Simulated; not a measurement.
Molecule: AlH2 (charge +1, singlet). SMILES of the parent species: [AlH2]
Coordinates optimised at B3LYP-D3(BJ)/def2-TZVP:
```xyz
3

Al     0.0000     0.0000     0.0000
H      0.0000     0.0000     1.5491
H      0.0000     0.0000    -1.5491
```
Charge +1, spin multiplicity 1.

Parts of the frozen-core correlation energy in 6-31G (hartree). Frozen orbitals: 5; correlated occupied orbitals by spin: 2 and 2; virtual: 10 and 10. No spin-orbit coupling. No relativistic terms.

| term | value |
|---|---|
| reference (HF) | -242.74748 |
| MP2 opposite-spin | (withheld) |
| MP2 same-spin | -0.00042 |
| CCSD correlation | (withheld) |
| (T) | (withheld) |
| FCI minus CCSD(T) | -0.00029 |
| T1 diagnostic | 0.012 |
| largest doubles amplitude | 0.098 |

Problem. Some entries are withheld; supply them.

Solution. 
- MP2 opposite-spin, value: -0.02920
- CCSD correlation, value: -0.04360
- (T), value: -0.00037
